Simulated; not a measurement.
## MgSiTe3 (built on the sites of a database entry of CaSiO3): from the cell to its phonons

Task: relax MgSiTe3 (built on the sites of a database entry of CaSiO3), then find its harmonic phonons.

Calculated with an electronic-structure code; DFT PBE, scalar-relativistic, plane waves, norm-conserving pseudopotentials.

The structure was built from a prototype and need not be the compound's stable phase.

## (1) The structure

Symmetry: Pm-3m, No. 221, cubic system. The conventional cell has a = 4.069 Å, b = 4.069 Å, c = 4.069 Å, α = 90.00°, β = 90.00°, γ = 90.00°. Nearest to Mg lie 12 Te at 2.88 Å. Si has 6 Te at 2.03 Å nearest. Te has 2 Si at 2.03 Å and 8 Te at 2.88 Å and 4 Mg at 2.88 Å nearest. Farther neighbours and most contacts between anions are not listed.

As a file:

```cif
data_structure
_symmetry_space_group_name_H-M 'P 1'
_symmetry_Int_Tables_number 1
_cell_length_a 4.0686
_cell_length_b 4.0686
_cell_length_c 4.0686
_cell_angle_alpha 90.000
_cell_angle_beta 90.000
_cell_angle_gamma 90.000
_cell_volume 67.35
loop_
_atom_site_label
_atom_site_type_symbol
_atom_site_fract_x
_atom_site_fract_y
_atom_site_fract_z
_atom_site_occupancy
Mg1 Mg 0.50000 0.50000 0.50000 1
Si2 Si 0.00000 0.00000 0.00000 1
Te3 Te 0.00000 0.50000 0.00000 1
Te4 Te 0.00000 0.00000 0.50000 1
Te5 Te 0.50000 0.00000 0.00000 1
```

## (2) Coarse relaxation

A rough relaxation comes first, because large forces or stress need no tight tolerances yet.

input.yaml reads:

```yaml
crystal:
  lattice:
    - [4.06864, 0.0, 0.0]
    - [0.0, 4.06864, 0.0]
    - [0.0, 0.0, 4.06864]
  atoms:
    - { symbol: Mg, position: [0.5, 0.5, 0.5] }
    - { symbol: Si, position: [0.0, 0.0, 0.0] }
    - { symbol: Te, position: [0.0, 0.5, 0.0] }
    - { symbol: Te, position: [0.0, 0.0, 0.5] }
    - { symbol: Te, position: [0.5, 0.0, 0.0] }
kpoints:
  mp_grid: { grid: [6, 6, 6] }
hamiltonian:
  xc: pbe
  pseudopotentials: { kind: nc }
scf:
  occupations: { method: gaussian, width: 0.1 }
output:
  forces: true
  stress: true
  eigenvalues: true
relax:
  adjacent_minimum: "off"
  f_tol: 0.05
  max_steps: 80
  cell: { stress_tol: 0.5 }
```

The run is started by

```sh
> dft run input.yaml --threads 4 --pin off --max-ram 14336MiB --backend cpu --events-out ev --progress --plain --runs-dir out
```

Numbers of over 12 decimals in the logs are rounded to 6 here.

The log of the run:

```text
The last accepted step is kept in <dir> (removed where the run ends without a failure and the disk answers)
Engine: dft, aarch64-unknown-linux-gnu
Pseudopotentials: kind: nc
Pseudopotential: Mg, nc, valence charge 10, recommended cutoff 1142.878222 eV (normal), Mg.nc.paw
Pseudopotential: Si, nc, valence charge 4, recommended cutoff 489.804952 eV (normal), Si.nc.paw
[...]
F+E_penalty+E_count = -10620.71408627 eV   max|allowed force component| = 2.660e-28 eV/Å   (the final SCF, on the basis selected at the relaxed cell)
  cell:  # Å, volume = 146.9457 Å³
    - [5.276982, 0, 0]
    - [0, 5.276982, 0]
    - [0, 0, 5.276982]
  atoms:
    - { symbol: Mg, position: [0.5, 0.5, 0.5] }
    - { symbol: Si, position: [0, 0, 0] }
    - { symbol: Te, position: [0, 0.5, 0] }
    - { symbol: Te, position: [0, 0, 0.5] }
    - { symbol: Te, position: [0.5, 0, 0] }
[key lines of the parts left out:]
SCF converged after 4 iterations
Free energy (F): -10620.714086 eV
Fermi energy:    7.753261 eV
P = ⅓ Tr σ = 0.3173 GPa (3.173 kbar)
```

The job ended after 75 s (4 threads of Arm Neoverse V2, shared host; peak memory 1 GiB).

Step by step:

| step | energy less that of the first step (eV) | largest force component (eV/Å) | pressure (GPa) | volume (Å³) |
| --- | --- | --- | --- | --- |
| 1 | 0.0000 | 0.0000 | 192.64 | 67.35 |
| 2 | -9.7093 | 0.0000 | 115.55 | 77.69 |
| 3 | -15.9738 | 0.0000 | 65.26 | 89.05 |
| 4 | -19.4808 | 0.0000 | 26.58 | 101.45 |
| 5 | -20.1836 | 0.0000 | -6.00 | 112.15 |
| 6 | -20.2185 | 0.0000 | 0.79 | 110.01 |
| 7 | -20.2191 | 0.0000 | 0.02 | 110.26 |
| 8* | -21.6726 | 0.0000 | 24.24 | 110.26 |
| 9 | -22.6376 | 0.0000 | 15.93 | 118.06 |
| 10 | -23.5894 | 0.0000 | 5.53 | 132.96 |
| 11 | -23.7731 | 0.0000 | 0.84 | 142.52 |
| 12 | -23.7775 | 0.0000 | -0.07 | 144.53 |
| 13* | -23.8380 | 0.0000 | 1.07 | 144.53 |
| 14 | -23.8482 | 0.0000 | 0.32 | 146.95 |
| 15* | -23.8484 | 0.0000 | 0.32 | 146.95 |

Relaxation steps marked * repeat the geometry before them on a plane-wave basis chosen anew for their cell, so energy and pressure can jump there.

The run keeps the 48 symmetry operations that it works with, so distortions that break them were not tested.

| cell as run | before | after | change |
| --- | --- | --- | --- |
| a (Å) | 4.069 | 5.277 | +29.7 % |
| b (Å) | 4.069 | 5.277 | +29.7 % |
| c (Å) | 4.069 | 5.277 | +29.7 % |
| volume (Å³/atom) | 13.47 | 29.39 | +118.2 % |

The relaxed structure:

```xyz
5
Lattice="5.2770 0.0000 0.0000 0.0000 5.2770 0.0000 0.0000 0.0000 5.2770" Properties=species:S:1:pos:R:3 pbc="T T T"
Mg    2.6385    2.6385    2.6385
Si    0.0000    0.0000    0.0000
Te    0.0000    2.6385    0.0000
Te    0.0000    0.0000    2.6385
Te    2.6385    0.0000    0.0000
```

This step gave:

```yaml
pressure: 0.3173 GPa
volume_per_atom: 29.39 Å³
gap_on_the_k_mesh: 0 eV
```

In this step the volume went from 13.47 to 29.39 Å³/atom.

## (3) Bringing the structure to rest

Harmonic phonons are second derivatives at a point where the forces vanish, and they are wanted at zero stress, so atoms and cell are relaxed first.

input.yaml, the sections that differ from step 2:

```yaml
crystal:
  lattice:
    - [5.2769819843, 0.0, 0.0]
    - [0.0, 5.2769819843, 0.0]
    - [0.0, 0.0, 5.2769819843]
  atoms:
    - { symbol: Mg, position: [0.5, 0.5, 0.5] }
    - { symbol: Si, position: [0.0, 0.0, 0.0] }
    - { symbol: Te, position: [0.0, 0.5, 0.0] }
    - { symbol: Te, position: [0.0, 0.0, 0.5] }
    - { symbol: Te, position: [0.5, 0.0, 0.0] }
kpoints:
  mp_grid: { grid: [8, 8, 8] }
relax:
  adjacent_minimum: "off"
  f_tol: 0.005
  max_steps: 80
  cell: { stress_tol: 0.05 }
# hamiltonian, scf, output: as in step 2
```

The log of the run:

```text
[...]
Crystal: 5 atoms, lattice volume = 146.946 Å³
Basis set: ecut = 1142.878222 eV, 12965 PW (Γ), exchange–correlation on 120×120×120 points (8 copies of the dense FFT grid, shifted against one another)
Bands: 38, of which v1, the nominal top of the filled ones, is band 31 counted from 1 (30 counted from 0)
Symmetry: 48 space group operations
[...]
k-points: 35 of 512
[...]
--- Relaxed structure (2 steps of the walk, 2 accepted, 1 SCFs on fresh bases) ---
[...]
cell:  # Å, volume = 148.8529 Å³
    - [5.299714, 0, 0.0]
    - [0, 5.299714, 0.0]
    - [0.0, 0.0, 5.299714]
  atoms:
    - { symbol: Mg, position: [0.5, 0.5, 0.5] }
    - { symbol: Si, position: [0, 0.0, 0] }
    - { symbol: Te, position: [0, 0.5, 0] }
    - { symbol: Te, position: [0, 0, 0.5] }
    - { symbol: Te, position: [0.5, 0, 0] }
[key lines of the parts left out:]
SCF converged after 6 iterations
Free energy (F): -10620.644336 eV
Fermi energy:    7.429175 eV
P = ⅓ Tr σ = -0.0198 GPa (-0.198 kbar)
```

Wall time 38 s (4 threads); peak memory 1.2 GiB.

The steps of the relaxation:

| step | energy less that of the first step (eV) | largest force component (eV/Å) | pressure (GPa) | volume (Å³) |
| --- | --- | --- | --- | --- |
| 1 | 0.0000 | 0.0000 | 0.54 | 146.95 |
| 2 | -0.0029 | 0.0000 | -0.02 | 148.85 |
| 3* | -0.0030 | 0.0000 | -0.02 | 148.85 |

Relaxation steps marked * repeat the geometry before them on a plane-wave basis chosen anew for their cell, so energy and pressure can jump there.

Forces are held to the 48 operations that the run works with; a distortion that breaks them can't arise in this run.

| conventional cell, symmetrised | before | after | change |
| --- | --- | --- | --- |
| a (Å) | 5.277 | 5.300 | +0.4 % |
| b (Å) | 5.277 | 5.300 | +0.4 % |
| c (Å) | 5.277 | 5.300 | +0.4 % |
| volume (Å³/atom) | 29.39 | 29.77 | +1.3 % |

The relaxed structure:

```xyz
5
Lattice="5.2997 0.0000 0.0000 0.0000 5.2997 0.0000 0.0000 0.0000 5.2997" Properties=species:S:1:pos:R:3 pbc="T T T"
Mg    2.6499    2.6499    2.6499
Si    0.0000    0.0000    0.0000
Te    0.0000    2.6499    0.0000
Te    0.0000    0.0000    2.6499
Te    2.6499    0.0000    0.0000
```

This step gave:

| Item | Value |
| --- | --- |
| pressure | -0.01975 GPa |
| volume per atom | 29.77 Å³ |

In this step the volume went from 29.39 to 29.77 Å³/atom.

## (4) Tight relaxation

Phonons need a cell at rest on their own settings, so the relaxation is repeated with tight tolerances on forces and stress, using the mesh and the filling of the phonon run that follows.

input.yaml, the sections that differ from step 3:

```yaml
crystal:
  lattice:
    - [5.2997138945, 0.0, 0.0]
    - [0.0, 5.2997138945, 0.0]
    - [0.0, 0.0, 5.2997138945]
  atoms:
    - { symbol: Mg, position: [0.5, 0.5, 0.5] }
    - { symbol: Si, position: [0.0, 0.0, 0.0] }
    - { symbol: Te, position: [0.0, 0.5, 0.0] }
    - { symbol: Te, position: [0.0, 0.0, 0.5] }
    - { symbol: Te, position: [0.5, 0.0, 0.0] }
scf:
  occupations: { method: methfessel_paxton, width: 0.2 }
relax:
  adjacent_minimum: "off"
  f_tol: 0.001
  max_steps: 60
  cell: { stress_tol: 0.01 }
# kpoints, hamiltonian, output: as in step 3
```

The log of the run:

```text
[...]
Crystal: 5 atoms, lattice volume = 148.853 Å³
Basis set: ecut = 1142.878222 eV, 13133 PW (Γ), exchange–correlation on 120×120×120 points (8 copies of the dense FFT grid, shifted against one another)
Bands: 38, of which v1, the nominal top of the filled ones, is band 31 counted from 1 (30 counted from 0)
[... 1 set-up line left out ...]
[...]
k-points: 35 of 512
[...]
--- Relaxed structure (2 steps of the walk, 2 accepted, 1 SCFs on fresh bases) ---
[...]
cell:  # Å, volume = 148.7856 Å³
    - [5.298915, 0, 0]
    - [0, 5.298915, 0]
    - [0, 0, 5.298915]
  atoms:
    - { symbol: Mg, position: [0.5, 0.5, 0.5] }
    - { symbol: Si, position: [0, 0, 0] }
    - { symbol: Te, position: [0, 0.5, 0] }
    - { symbol: Te, position: [0, 0, 0.5] }
    - { symbol: Te, position: [0.5, 0, 0] }
[key lines of the parts left out:]
SCF converged after 5 iterations
Free energy (F): -10620.639020 eV
Fermi energy:    7.435465 eV
P = ⅓ Tr σ = 0.0001 GPa (0.001 kbar)
```

It took 40 s on 4 threads; peak memory 1.2 GiB.

Little changed from the start: no atom moved by 0.005 Å and no cell edge by 0.1 %.

Numbers from this step:

- pressure: 1.17e-4 GPa
- volume per atom: 29.76 Å³

The forces vanish by symmetry and the pressure is 0.000 GPa, within the tolerances set. The cell now holds 29.76 Å³/atom.

## (5) Modes at Γ

The zone centre is the only wavevector solved here; it holds the modes that light can see, as far as symmetry allows. No field response is asked, since the mesh shows no gap.

input.yaml, the sections that differ from step 4:

```yaml
crystal:
  lattice:
    - [5.298914785, 0.0, 0.0]
    - [0.0, 5.298914785, 0.0]
    - [0.0, 0.0, 5.298914785]
  atoms:
    - { symbol: Mg, position: [0.5, 0.5, 0.5] }
    - { symbol: Si, position: [0.0, 0.0, 0.0] }
    - { symbol: Te, position: [0.0, 0.5, 0.0] }
    - { symbol: Te, position: [0.0, 0.0, 0.5] }
    - { symbol: Te, position: [0.5, 0.0, 0.0] }
output:
  eigenvalues: true
phonons:
  method: dfpt
# kpoints, hamiltonian, scf: as in step 4
# relax: removed
```

The log of the run:

```text
zone centre: on kpoints.mp_grid the ground state, and the responses unless they are solved on pairs of k-points, stand on 125 of the mesh's 512 k-points, reduced under 8 symmetry operations, with k and −k counted as one. Each operation leaves every solved displacement unchanged or reverses it
[...]
Crystal: 5 atoms, lattice volume = 148.786 Å³
Basis set: ecut = 1142.878222 eV, 13133 PW (Γ), exchange–correlation on 120×120×120 points (8 copies of the dense FFT grid, shifted against one another)
Bands: 38, of which v1, the nominal top of the filled ones, is band 31 counted from 1 (30 counted from 0)
[... 1 set-up line left out ...]
k-points: 125 of 512 (irreducible under 8 space group operations)
[...]
SCF iter   1: F=—  HF=-10620.807307 eV  |F-HF|=—  |Δ(HF+E_count)|=         —  Δρ=2.38e-2  dr2=5.12e-1  ethr=3.10e-3  ⟨swp⟩=16.5  Hψ=35866  notcnv=0
[...]
SCF iter  12: F=-10620.639020 eV  HF=-10620.639020 eV  |F-HF|=1.82e-12  |Δ(HF+E_count)|=  2.00e-11  S|Δr|=    0.00e0  Δρ=2.24e-8  dr2=3.33e-13  ethr=1.00e-12  ⟨swp⟩=22.4  Hψ=34957  notcnv=0
SCF 1 converged in 12 iterations: F = -10620.639020 eV  dr2 = 3.33e-13
DFPT response loops at Γ: preconditioner auto → Kerker (q_TF=auto, 2.358 Å⁻¹) (partly filled bands, converged f_vac=0.000); β = 1.00, the filter's whole step (`scf.mixing.beta` (0.50) is not read by the response loops under this deck's `scf.mixing.preconditioner`; to damp them name `kerker` or `kerker_dos`, under which they read `scf.mixing.beta`, and type it under 1.00, their step now; both keys bind the ground state too); Broyden in place of MSR1
SCF converged after 12 iterations
[...]
Free energy (F): -10620.639020 eV
[...]
Internal energy: -10620.619611 eV  (E = F + TS)
E sigma→0 (E₀):  -10620.634168 eV
Entropy (-TS):   -0.019410 eV (-3.882 meV/atom)
Fermi energy:    7.435465 eV
[...]
--- Band table (eV; the first three rows and the last of 125) ---
  k-point 0: bands = [... 27 lower, 6.7099, 6.7099, 6.7187, 6.7187, 6.7187, 7.1952, 11.1424, 11.1424, ... 3 higher]
  k-point 1: bands = [... 27 lower, 6.4858, 6.4858, 6.5933, 6.7353, 6.7353, 7.9170, 11.1966, 11.5122, ... 3 higher]
  k-point 2: bands = [... 27 lower, 6.0076, 6.0076, 6.3266, 6.7882, 6.7882, 8.8177, 11.0316, 11.3459, ... 3 higher]
  k-point 124: bands = [... 27 lower, 6.6000, 6.6000, 8.4372, 8.4372, 8.4372, 8.7328, 8.7328, 8.7328, ... 3 higher]
--- Phonons (Γ-DFPT): 4 representative perturbations + reference, on 125 of 512 k-points (Σ response iterations 15) ---
  k mesh reduced under 8 symmetry operations, with k and −k counted as one. Each operation leaves every solved displacement unchanged or reverses it
  ASR residual: 2.093e-2 → 0.000e0 eV/Å²; symmetrization residual: 3.542e-5 eV/Å²
  ASR residual per site (eV/Å²): 2.09e-2 2.76e-5 6.75e-5 6.75e-5 6.75e-5
  Γ frequencies (cm⁻¹): -116.44 -116.44 -116.44 -71.03 -71.03 -71.03 -44.10 -44.10 -44.10 0.00 0.00 0.00 204.30 204.30 204.30
  non-analytic LO–TO correction: not included (Born effective charges unavailable; polar crystals: no LO–TO splitting at Γ)
```

Run time: 6.3 min. Hardware: 4 threads; peak memory 8.7 GiB; 25 min of CPU time.

The column dr2 measures how far the density is from self-consistency, as an energy; F and HF (Harris–Foulkes) agree once it is small.

This step gave:

```
sum-rule residual before enforcement                    : 0.02093 eV/Å²
point group                                             : m-3m
highest optical mode at the zone centre (no LO-TO term) : 204.3 cm⁻¹
lowest optical zone-centre mode                         : -116.4 cm⁻¹
```

Patterns of degenerate modes are one choice out of their space. The modes at Γ (shares of kinetic energy by element, %) (negative means imaginary):

| mode | frequency (cm⁻¹) | symmetry | Mg % | Si % | Te % |
| --- | --- | --- | --- | --- | --- |
| 1 | -116.4 | T1u | 88 | 1 | 11 |
| 2 | -116.4 | T1u | 88 | 1 | 11 |
| 3 | -116.4 | T1u | 88 | 1 | 11 |
| 4 | -71.0 | T2u | 0 | 0 | 100 |
| 5 | -71.0 | T2u | 0 | 0 | 100 |
| 6 | -71.0 | T2u | 0 | 0 | 100 |
| 7 | -44.1 | T1u | 6 | 35 | 60 |
| 8 | -44.1 | T1u | 6 | 35 | 60 |
| 9 | -44.1 | T1u | 6 | 35 | 60 |
| 10 | 0.0 | acoustic | 6 | 6 | 88 |
| 11 | 0.0 | acoustic | 6 | 6 | 88 |
| 12 | 0.0 | acoustic | 6 | 6 | 88 |
| 13 | 204.3 | T1u | 0 | 58 | 42 |
| 14 | 204.3 | T1u | 0 | 58 | 42 |
| 15 | 204.3 | T1u | 0 | 58 | 42 |

Displacements in mode 1 (-116.4 cm⁻¹), the largest set to 1:
```
Mg1  0.00  0.46  1.00
Si2  0.00  0.04  0.09
Te3  0.00  0.00 -0.11
Te4  0.00 -0.05  0.00
Te5  0.00 -0.05 -0.11
```

Displacements in mode 7 (-44.1 cm⁻¹), the largest set to 1:
```
Mg1 -0.10 -0.12 -0.45
Si2  0.22  0.27  1.00
Te3 -0.06  0.12 -0.29
Te4 -0.06 -0.08  0.45
Te5  0.10 -0.08 -0.29
```

Before it was imposed, the acoustic sum rule was missed by 0.021 eV/Å². Small misses are needed for a sound result but don't prove that mesh and cutoff are converged. The lowest optical mode is imaginary, 116.4i cm⁻¹, so the energy falls along it.

## (6) Isotope substitution, element Mg, natural mass 24.305 amu

An isotope changes the mass and not the force constants, so no new electronic calculation is needed; the shifts show which modes move this element.

The same force constants with the mass of Mg changed from 24.305 to 25.983 u (phonopy, no LO-TO term). Both lists are sorted by frequency; levels can cross, so a row need not hold one and the same mode. Modes under 3 cm⁻¹ are left out. Isotope shifts, by row:

| q | rank | natural mass (cm⁻¹) | changed mass (cm⁻¹) |
| --- | --- | --- | --- |
| 0 0 0 | 1 | -116.4 | -113.1 |
| 0 0 0 | 2 | -116.4 | -113.1 |
| 0 0 0 | 3 | -116.4 | -113.1 |
| 0 0 0 | 4 | -71.03 | -71.03 |
| 0 0 0 | 5 | -71.03 | -71.03 |
| 0 0 0 | 6 | -71.03 | -71.03 |
| 0 0 0 | 7 | -44.1 | -44.01 |
| 0 0 0 | 8 | -44.1 | -44.01 |
| 0 0 0 | 9 | -44.1 | -44.01 |
| 0 0 0 | 13 | 204.3 | 204.3 |
| 0 0 0 | 14 | 204.3 | 204.3 |
| 0 0 0 | 15 | 204.3 | 204.3 |

A mode of this element alone would shift by -3.28 %. The highest zone-centre frequency without the field goes from 204.3 to 204.3 cm⁻¹ (+0.0 %).

## (7) Another isotope, element Si, natural mass 28.085 amu

The same for Si, from 28.09 to 29.97 u.

A mode of this element alone would shift by -3.20 %. The highest zone-centre frequency without the field goes from 204.3 to 200.5 cm⁻¹ (-1.9 %).

## (8) Another isotope, element Te, natural mass 127.6 amu

The same for Te, from 127.60 to 129.91 u.

A mode of this element alone would shift by -0.89 %. The highest zone-centre frequency without the field goes from 204.3 to 203.5 cm⁻¹ (-0.4 %).

## (9) Summary of results

```yaml
space_group_after_relaxation_within_0p01_a: Pm-3m
volume_per_atom: 29.8 Å³
electronic_character: no gap on this mesh
highest_optical_mode_at_the_zone_centre_no_lo_to_term: 204 cm⁻¹
lowest_optical_zone_centre_mode: -116 cm⁻¹
imaginary_modes_at_gamma_the_only_wavevector_solved: yes
```

What this shows: A zone-centre mode is imaginary (116.4i cm⁻¹), so this structure is not a minimum of the energy. The optical modes at Γ span -116 to 204 cm⁻¹ (negative means imaginary). No dispersion was computed. With no gap, or one that is small against the smearing, the frequencies hang on the k mesh and the smearing, most of all near Kohn anomalies. Spin-orbit coupling is left out, which can matter for the heavy elements here. The starting cell was built on a prototype and not taken from a measurement, so the phase need not exist. These are harmonic frequencies at zero temperature: anharmonic shifts, linewidths and thermal expansion are left out.

[Logs are printed without paths, hosts, clocks, repeated set-up lines and the standing remarks that a program may print on its own settings, such as how far it seeks lower states.]

[Hosts, paths, dates, database ids (printed as entryN), source tags and the programs' standing remarks are cut or masked in the printed files.]
